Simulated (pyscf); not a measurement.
H₃C–In(NH₂)–NH₂ + H₂O -> H₂N–In(NH₂)–OH + CH₄ (four-centre exchange; singlet surface; C–In, H–O broken, In–O, C–H formed). Single points on ωB97X-D3(BJ)/def2-SVP structures (PySCF, gas phase). Energies in kcal/mol from the separated reactants.

```json
[
 {"level": "PBE/def2-TZVP", "barrier": "15.2", "reaction energy": "-12.7"},
 {"level": "r²SCAN/def2-TZVP", "barrier": "14.3", "reaction energy": "-13.4"},
 {"level": "B3LYP-D3(BJ)/def2-TZVP", "barrier": "18.5", "reaction energy": "-12.8"},
 {"level": "PBE0-D3(BJ)/def2-TZVP", "barrier": "16.8", "reaction energy": "-11.0"},
 {"level": "ωB97M-D3(BJ)/def2-TZVP", "barrier": "…", "reaction energy": "…"},
 {"level": "HF/def2-TZVP", "barrier": "…", "reaction energy": "-14.0"}
]
```

Task: Some entries are withheld; supply them.

Result: 
- ωB97M-D3(BJ)/def2-TZVP, barrier: 19.2
- ωB97M-D3(BJ)/def2-TZVP, reaction energy: -11.8
- HF/def2-TZVP, barrier: 33.3

The functionals in the table span 4.9 kcal/mol in this barrier, from r²SCAN to ωB97M-D3(BJ)/def2-TZVP. On the reactant side the descent ends in an adduct with a In–O contact (not fully relaxed), 14.4 kcal/mol under the separated species and 32.5 kcal/mol under the saddle at ωB97X-D3(BJ)/def2-TZVP. What is counted as formed (In–O) is already present as a longer contact in the reactant adduct; forming that adduct is a step of its own. One saddle was located; it need not be the lowest between these sides. Elements past Kr carry the def2 core potentials, without spin-orbit coupling.
